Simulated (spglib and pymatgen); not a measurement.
# TaCoAs in Pnma

Space group Pnma (No. 62); a = 6.2766 Å, b = 3.6940 Å, c = 7.1465 Å, α = 90.00°, β = 90.00°, γ = 90.00°

```
atom  site  symmetry       x       y       z
----  ----  --------  ------  ------  ------
Ta      4c       .m.  0.0202  0.2500  0.6687
Co      4c       .m.  0.1474  0.2500  0.0677
As      4c       .m.  0.2812  0.2500  0.3780
```

In the conventional cell, repeated periodically, the Ta atom at (0.0202, 0.2500, 0.6687) of the first cell is removed; no atom relaxes.

### Question
What space group results, and how do the sites split?

### Answer
Monoclinic, point group m (order 2, from 8), Pearson symbol mP11. (No energy is implied.) Sites in one of the equivalent settings:

Space group Pm (No. 6); a = 6.277 Å, b = 3.694 Å, c = 7.146 Å, α = 90.00°, β = 90.00°, γ = 90.00°

| atom | site | symmetry | x | y | z |
|---|---|---|---|---|---|
| Ta | 1a | m | 0.5202 | 0.0000 | 0.8313 |
| Ta | 1b | m | 0.4798 | 0.5000 | 0.1687 |
| Ta | 1b | m | 0.9798 | 0.5000 | 0.3313 |
| Co | 1a | m | 0.6474 | 0.0000 | 0.4323 |
| Co | 1b | m | 0.3526 | 0.5000 | 0.5677 |
| Co | 1b | m | 0.8526 | 0.5000 | 0.9323 |
| Co | 1a | m | 0.1474 | 0.0000 | 0.0677 |
| As | 1a | m | 0.7811 | 0.0000 | 0.1220 |
| As | 1b | m | 0.2188 | 0.5000 | 0.8780 |
| As | 1b | m | 0.7188 | 0.5000 | 0.6220 |
| As | 1a | m | 0.2812 | 0.0000 | 0.3780 |

Structure: Materials Project mp-1208576, relaxed with DFT. Analysis: spglib and pymatgen, 0.01 Å.
